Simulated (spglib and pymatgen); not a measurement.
**Cs2PdCl4 in P4/mmm**

```cif
data_Cl4Cs2Pd
_chemical_formula_sum 'Cs2 Pd1 Cl4'
_space_group_name_H-M_alt 'P4/mmm'
_space_group_IT_number 123
_space_group_name_Hall '-P 4 2'
_cell_length_a 7.50923
_cell_length_b 7.50923
_cell_length_c 4.67350
_cell_angle_alpha 90.000
_cell_angle_beta 90.000
_cell_angle_gamma 90.000
loop_
_atom_site_label
_atom_site_type_symbol
_atom_site_symmetry_multiplicity
_atom_site_Wyckoff_symbol
_atom_site_fract_x
_atom_site_fract_y
_atom_site_fract_z
_atom_site_occupancy
Cs1 Cs 2 e 0.00000 0.50000 0.50000 1
Pd1 Pd 1 a 0.00000 0.00000 0.00000 1
Cl1 Cl 4 j 0.21866 0.21866 0.00000 1
```

Task: Decompose the zone-centre vibrations into irreducible representations and say which are IR or Raman active.

Result: Point group 4/mmm, 7 atoms in the primitive cell, 21 modes. Γ = A1g + A2g + B1g + B2g + Eg + 3A2u + B1u + B2u + 5Eu. Acoustic: A2u + Eu. IR active: 2A2u + 4Eu. Raman active: A1g + B1g + B2g + Eg. Silent: A2g + B1u + B2u. (Labels as in phonopy's character tables, standard setting.)

Coordinates from mp-1078085 of the Materials Project (computed, not measured). Worked out with spglib and pymatgen to 0.01 Å.
